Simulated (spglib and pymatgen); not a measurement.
Total pair distribution g(r) of the ideal crystal, all pairs weighted alike, broadened by a Gaussian of σ = 0.08 Å:

(r (Å), g(r)): (2.1, 0.00); (2.2, 0.09); (2.3, 0.79); (2.4, 2.04); (2.5, 1.90); (2.6, 2.01); (2.7, 3.05); (2.8, 3.67); (2.9, 2.76); (3.0, 1.79); (3.1, 1.28); (3.2, 0.41); (3.3, 0.03); (3.4, 0.00); (3.5, 0.00); (3.6, 0.00); (3.7, 0.00); (3.8, 0.00); (3.9, 0.00); (4.0, 0.06); (4.1, 0.65); (4.2, 1.71); (4.3, 2.03); (4.4, 2.80); (4.5, 2.32); (4.6, 0.77); (4.7, 0.44); (4.8, 1.54); (4.9, 1.71); (5.0, 0.76); (5.1, 0.28); (5.2, 0.23); (5.3, 0.53); (5.4, 1.17); (5.5, 1.98); (5.6, 2.48); (5.7, 1.33); (5.8, 0.37); (5.9, 0.05); (6.0, 0.00)

**Question.** Which structure gives this pair distribution?
(A) Fe3Ge, Fm-3m (No. 225), a = b = c = 5.7512 Å, α = β = γ = 90.00°
(B) TaSe3, P2₁/m (No. 11), a = 10.3008 Å, b = 3.5072 Å, c = 15.8343 Å, α = γ = 90.00°, β = 108.86°
(C) TaFe, R-3m, hexagonal axes (No. 166), a = b = 4.8473 Å, c = 53.6606 Å, α = β = 90.00°, γ = 120.00°
(D) Ta3S2, Aem2 (No. 39), a = 7.5001 Å, b = 17.3348 Å, c = 5.6502 Å, α = β = γ = 90.00°

**Answer.** C, TaFe, R-3m, hexagonal axes (No. 166), a = b = 4.8473 Å, c = 53.6606 Å, α = β = 90.00°, γ = 120.00°

Other candidates: Fe3Ge, DFT-relaxed, Materials Project mp-20711; Ta3S2, DFT-relaxed, Materials Project mp-1826; TaSe3, DFT-relaxed, Materials Project mp-1191680.

Coordinates from mp-1218218 of the Materials Project (computed, not measured). Worked out with spglib and pymatgen to 0.01 Å.
